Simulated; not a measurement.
CF3O3S (SMILES [O]S(=O)(=O)C(F)(F)F), doublet, geometry from GFN2-xTB. Base run: the program with PBE/STO-3G.

The input:
Input for the program:
```yaml
crystal:
  periodic: [false, false, false]
  atoms:
    - {symbol: O, position_ang: [1.33325411, -0.33237078, 1.18743051]}
    - {symbol: S, position_ang: [0.96999845, -0.04063179, -0.16149096]}
    - {symbol: O, position_ang: [1.09792580, 1.29900405, -0.63653397]}
    - {symbol: O, position_ang: [0.91855510, -1.10694867, -1.10857983]}
    - {symbol: C, position_ang: [-0.98006226, 0.04105335, 0.16316644]}
    - {symbol: F, position_ang: [-1.17550676, 0.98824977, 1.03556612]}
    - {symbol: F, position_ang: [-1.33314387, -1.12618378, 0.62071607]}
    - {symbol: F, position_ang: [-1.53995844, 0.30752422, -0.98224630]}
basis:
  gaussian:
    orbitals: STO-3G
hamiltonian:
  xc: pbe
magnetization: {spin_polarized: true, initial_magnetization: 1}
```

The bond that is stretched is that between atoms 7 and 5. A test that says stable can miss a lower solution.

Each row names what was changed in the base input (with any setting that the change needs).

```
change                                                           ΔE vs base (eV)  <S^2>       stability test says
---------------------------------------------------------------  ---------------  -----  ------------------------
base                                                                        0.00  0.751                   minimum
spin_polarized = on; lower_state_search = off                               0.00  0.751  undecided (no full test)
spin_polarized = on; lower_state_search = standard                          0.00  0.751                   minimum
bond × 1.25                                                                 0.28  0.753                   minimum
spin_polarized = on; lower_state_search = off; bond × 1.25                  0.28  0.753  undecided (no full test)
spin_polarized = on; lower_state_search = standard; bond × 1.25             0.28  0.753                   minimum
bond × 1.5                                                                  1.88  0.762                   minimum
spin_polarized = on; lower_state_search = off; bond × 1.5                   1.88  0.762  undecided (no full test)
spin_polarized = on; lower_state_search = standard; bond × 1.5              1.88  0.762                   minimum
bond × 1.8                                                                  3.18  0.785                   minimum
spin_polarized = on; lower_state_search = off; bond × 1.8                   3.18  0.785  undecided (no full test)
spin_polarized = on; lower_state_search = standard; bond × 1.8              3.18  0.785                   minimum
bond × 2.2                                                                  3.76  0.763                   minimum
spin_polarized = on; lower_state_search = off; bond × 2.2                   3.76  0.763  undecided (no full test)
spin_polarized = on; lower_state_search = standard; bond × 2.2              3.76  0.763                   minimum
bond × 3.0                                                                  3.87  0.750                   minimum
spin_polarized = on; lower_state_search = off; bond × 3.0                   3.87  0.750  undecided (no full test)
spin_polarized = on; lower_state_search = standard; bond × 3.0              3.87  0.750                   minimum
```

On stretching, the SCF can end on different states; <S^2> shows the spin contamination of each.
